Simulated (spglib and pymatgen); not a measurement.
```cif
data_Rb4S4
_chemical_formula_sum 'Rb4 S4'
_space_group_name_H-M_alt 'Immm'
_space_group_IT_number 71
_space_group_name_Hall '-I 2 2'
_cell_length_a 4.99486
_cell_length_b 6.85520
_cell_length_c 8.71538
_cell_angle_alpha 90.000
_cell_angle_beta 90.000
_cell_angle_gamma 90.000
loop_
_atom_site_label
_atom_site_type_symbol
_atom_site_symmetry_multiplicity
_atom_site_Wyckoff_symbol
_atom_site_fract_x
_atom_site_fract_y
_atom_site_fract_z
_atom_site_occupancy
Rb1 Rb 4 j 0.50000 0.00000 0.22514 1
S1 S 4 g 0.00000 0.15439 0.00000 1
```

### Question
What layers does a cut along (010) meet, and what is the surface unit cell?

### Answer
Surface mesh 4.995 Å × 8.715 Å, angle 90.0°, area 43.53 Å². The stacking repeats (up to a lateral shift) every 3.428 Å. Layers (atoms within 0.1 Å grouped), per mesh:

| layer | height (Å) | atoms | gap to next (Å) |
|---|---|---|---|
| 1 | 0.00 | S | 1.06 |
| 2 | 1.06 | Rb2 | 1.06 |
| 3 | 2.12 | S | 1.31 |

Structure: Materials Project mp-558071, relaxed with DFT. Analysis: spglib and pymatgen, 0.01 Å.
